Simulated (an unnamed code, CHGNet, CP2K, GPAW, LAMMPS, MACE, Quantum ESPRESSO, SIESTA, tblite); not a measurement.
# Running amorphous 67HfO2-33GeO2 (mol %) (72 atoms) with CP2K, part 2 of 2

Aim: run amorphous 67HfO2-33GeO2 (mol %) (72 atoms) in CP2K and see how near its forces come to a plane-wave reference.

Program: CP2K 2026.2; the method stands at each step. Banners, paths, timers and routine set-up lines are dropped from the logs unmarked, and long logs keep their key lines alone; longer cuts are marked.

So far. Step 2 (PBE, DZVP-UZH, 600/50 Ry, OT DIIS): Forces lie 20 % from the reference's. Step 3 (PBE, SZV-MOLOPT-SR, 600/50 Ry, OT DIIS): Against the first run (20 %), the force difference from the reference is 74 %, with 384 basis functions against 1144; this set comes with other potentials too, so the change isn't the basis's alone.

**4. PBE, DZVP-UZH, 210/50 Ry, OT DIIS**

Method: Kohn-Sham DFT, PBE, GTH-PBE pseudopotentials, Gaussian and plane waves, DZVP-MOLOPT (UZH set), orbital transformation.

File input.inp:

```
&GLOBAL
  PROJECT cell
  RUN_TYPE ENERGY_FORCE
  PRINT_LEVEL LOW
&END GLOBAL
&FORCE_EVAL
  METHOD QS
  STRESS_TENSOR ANALYTICAL
  &DFT
    BASIS_SET_FILE_NAME BASIS_MOLOPT_UZH
    POTENTIAL_FILE_NAME POTENTIAL_UZH
    &MGRID
      CUTOFF 210
      REL_CUTOFF 50
    &END MGRID
    &QS
      EPS_DEFAULT 1.0E-12
    &END QS
    &SCF
      SCF_GUESS ATOMIC
      EPS_SCF 1.0E-06
      MAX_SCF 30
      &OT
        MINIMIZER DIIS
        PRECONDITIONER FULL_ALL
        ENERGY_GAP 0.001
      &END OT
      &OUTER_SCF
        EPS_SCF 1.0E-06
        MAX_SCF 8
      &END OUTER_SCF
      &PRINT
        &RESTART OFF
        &END RESTART
      &END PRINT
    &END SCF
    &XC
      &XC_FUNCTIONAL PBE
      &END XC_FUNCTIONAL
    &END XC
    &PRINT
      &MULLIKEN ON
      &END MULLIKEN
      &HIRSHFELD ON
        SHAPE_FUNCTION DENSITY
      &END HIRSHFELD
      &MO_CUBES
        NHOMO 1
        NLUMO 4
        WRITE_CUBE F
      &END MO_CUBES
    &END PRINT
  &END DFT
  &SUBSYS
    &CELL
      A 9.97254 0.00000 0.00000
      B 0.00000 9.97254 0.00000
      C 0.00000 0.00000 9.97254
    &END CELL
    &COORD
[... 72 atom lines left out: the same atoms as in the first run ...]
    &END COORD
    &KIND Hf
      BASIS_SET DZVP-MOLOPT-PBE-GTH-q12
      POTENTIAL GTH-PBE-q12
    &END KIND
    &KIND Ge
      BASIS_SET DZVP-MOLOPT-PBE-GTH-q4
      POTENTIAL GTH-PBE-q4
    &END KIND
    &KIND O
      BASIS_SET DZVP-MOLOPT-PBE-GTH-q6
      POTENTIAL GTH-PBE-q6
    &END KIND
  &END SUBSYS
  &PRINT
    &FORCES ON
    &END FORCES
    &STRESS_TENSOR ON
    &END STRESS_TENSOR
  &END PRINT
&END FORCE_EVAL
```

Started as:

```console
$ OMP_NUM_THREADS=1 mpirun -np 4 cp2k.psmp -i input.inp > output.txt
```

Numbers of over 12 decimals in the logs are rounded to 6 here.

Log:

```text
CP2K| version string:                                       CP2K version 2026.2
 CP2K| Input file name                                                 input.inp
 GLOBAL| Basis set file name                                    BASIS_MOLOPT_UZH
 GLOBAL| Potential file name                                       POTENTIAL_UZH
 GLOBAL| Run type                                                   ENERGY_FORCE
 GLOBAL| Total number of message passing processes                             4
 GLOBAL| Number of threads for this process                                    1
 TOTAL NUMBERS AND MAXIMUM NUMBERS
  Total number of            - Atomic kinds:                                   3
                             - Atoms:                                         72
[... lines left out ...]
 Number of electrons:                                                        512
[... lines left out ...]
  Step     Update method    Convergence         Total energy    Change
[... lines left out ...]
  Total energy:                                             -1593.345409
[... lines left out ...]
  Step     Update method    Convergence         Total energy    Change
[... lines left out ...]
  *** SCF run converged in     9 steps ***
[... lines left out ...]
  Total energy:                                             -1593.365222
[... lines left out ...]
  outer SCF loop converged in   2 iterations or   39 steps
[... lines left out ...]
  Total Charge                                                            0.003
 !-----------------------------------------------------------------------------!
  Eigenvalues of the occupied subspace spin            1
      -2.08736397     -2.08591657     -2.07628196     -2.07307184
      -2.06466976     -2.06245521     -2.06113165     -2.06097322
      -2.06067206     -2.06066502     -2.05960022     -2.05461009
[...]
0.15770524      0.16386312      0.17447436      0.17490549
 Fermi Energy [eV] :    4.759420
  Using OT eigensolver for additional unoccupied orbitals spin            1
  Lowest Eigenvalues of the unoccupied subspace spin            1
 OT| Eigensolver reached convergence in 283 iterations
       0.24690571      0.27498371      0.29103965      0.29781416
 HOMO - LUMO gap [eV] :    1.959226
 ENERGY| Total FORCE_EVAL ( QS ) energy [hartree]          -1593.365222
 FORCES| Atomic forces [hartree/bohr]
 FORCES|   Atom     x               y               z               |f|
 FORCES|      1 -6.34306950E-03  3.68194804E-03  1.17670854E-02   1.38656255E-02
 FORCES|      2  2.24075054E-03  6.16397780E-03  7.62642175E-05   6.55907017E-03
 FORCES|      3  1.33633534E-02  2.19168232E-02 -1.64104599E-02   3.04668598E-02
[...]
FORCES|     71  8.06242455E-03  2.20606664E-03 -2.45564930E-02   2.59401382E-02
 FORCES|     72 -1.89051853E-02 -1.00172657E-02  7.87410072E-03   2.27980944E-02
 FORCES| Sum    -3.39562962E-03 -1.18350178E-03 -3.59216568E-03
 FORCES| Total atomic force                                       5.08277791E-03
 STRESS| Analytical stress tensor [bar]
 STRESS|                        x                   y                   z
 STRESS|      x       -9.90823904749E+04   1.59295136936E+04   7.44495925968E+03
 STRESS|      y        1.59295136936E+04  -5.79350583289E+04  -7.87288191102E+03
 STRESS|      z        7.44495925968E+03  -7.87288191102E+03  -3.89696895560E+04
 STRESS| 1/3 Trace                                            -6.53290461200E+04
```

Numbers from this run, and their distance from the reference:

* r.m.s. force component: 0.8299 eV/Å
* r.m.s. difference of force components: 183.8 meV/Å
* longest difference of force vectors: 838.1 meV/Å
* force difference over r.m.s. force: 24.88 %
* slope of forces against the reference's: 1.1
* correlation of force components: 0.9792
* gap (highest filled to lowest empty level): 1.959 eV
* gap difference: -0.106 eV
* pressure: -6.533 GPa
* pressure difference: -1.863 GPa
* energy less the same-level run's: -12.24 meV/atom
* r.m.s. force difference from the same-level run: 135.4 meV/Å

This is a coarse setting, run to see what it loses.

Against the first run (20 %), the force difference from the reference is 25 %: the grid matters here.

**5. Side by side**

Differences are against the plane-wave reference, forces as r.m.s. over components; share is that over the reference's r.m.s. force, slope the least-squares factor from reference forces to these. Total energies of different programs have different zeros and aren't compared.

```tsv
run	Δ force, r.m.s. (meV/Å)	share (%)	slope	Δ pressure (GPa)	Δ gap (eV)	cores
reference	-	-	-	-	-	4
CP2K PBE, DZVP-UZH, 600/50 Ry, OT DIIS	148	20.1	1.112	-2.25	-0.110	4
CP2K PBE, SZV-MOLOPT-SR, 600/50 Ry, OT DIIS (coarse)	546	73.9	1.434	1.01	-0.226	2
CP2K PBE, DZVP-UZH, 210/50 Ry, OT DIIS (coarse)	184	24.9	1.100	-1.86	-0.106	4
```

Rows marked coarse were listed beforehand as settings not expected to be converged; some can still land near the reference.

Mean charges by element (e), by run and scheme:

```tsv
run	scheme	Hf	Ge	O
reference	Löwdin	+1.50	+1.56	-0.71
CP2K PBE, DZVP-UZH, 600/50 Ry, OT DIIS	Mulliken	+1.52	+1.73	-0.80
CP2K PBE, DZVP-UZH, 600/50 Ry, OT DIIS	Hirshfeld	+0.71	+0.57	-0.33
```

The reference's Löwdin charges lack the electrons that the projection spills, 0.037 e an atom on average.

Within one program, basis, potentials and functional, energies share a zero. Each run against its twin at the usual cutoff or grid and solver:

```tsv
run	twin	Δ energy (meV/atom)	Δ force, r.m.s. (meV/Å)
CP2K PBE, DZVP-UZH, 210/50 Ry, OT DIIS	DZVP-UZH, 600/50 Ry, OT DIIS	-12.2	135
```

**6. Results**

| Property | Result |
| --- | --- |
| nearest in forces | CP2K PBE, DZVP-UZH, 600/50 Ry, OT DIIS, 20 % |

The PBE run in local orbitals, coarse settings apart, differs by 20 % (CP2K PBE, DZVP-UZH, 600/50 Ry, OT DIIS); basis, grid and potentials can all enter. Runs with settings chosen to be coarse differ by 25 % (CP2K PBE, DZVP-UZH, 210/50 Ry, OT DIIS) to 74 % (CP2K PBE, SZV-MOLOPT-SR, 600/50 Ry, OT DIIS), their programs' other errors included. CP2K PBE, DZVP-UZH, 600/50 Ry, OT DIIS stiffens the forces by a factor of 1.11 while following their directions (correlation 0.989); the slopes of the 3 CP2K runs lie between 1.10 and 1.43. At the same functional, gaps differ from the reference's 2.07 eV by between -0.23 and -0.11 eV. In pressure, CP2K PBE, DZVP-UZH, 600/50 Ry, OT DIIS misses by -2.2 GPa, at the same functional. Charges hang on scheme and program or settings: among these rows the mean for Ge runs from +0.57 to +1.73 e. The potentials hold different valence shells: 816 electrons in the reference, 512 in CP2K with SZV-MOLOPT-SR; this bears on differences. The quench rate of 20 K/ps is many orders above laboratory rates, so the cell is likely richer in defects and strain than a real sample. The network of bonds at the start is that of the classical potential that made the cell, and needn't be the one that DFT or experiment would give. The reference's stress is far from hydrostatic: its diagonal is -7.9, -4.1, -1.9 GPa, compression counted positive. The reference's pressure of -4.7 GPa belongs to a cell and atoms that aren't relaxed at this level. The electronic-structure runs sample only Γ, in a cell whose shortest periodic width is 10 Å. Spin–orbit coupling is left out, which matters for the levels of the heavy elements.

[Also dropped from logs without a mark: logging warnings of Python, and SIESTA's first energy breakdown and zero terms.]

[Logs are printed without paths, hosts, clocks, repeated set-up lines and the standing remarks that a program may print on its own settings, such as how far it seeks lower states.]

[Hosts, paths, dates, database ids (printed as entryN), source tags and the programs' standing remarks are cut or masked in the printed files.]

[This study's Quantum ESPRESSO runs used version 7.5.]
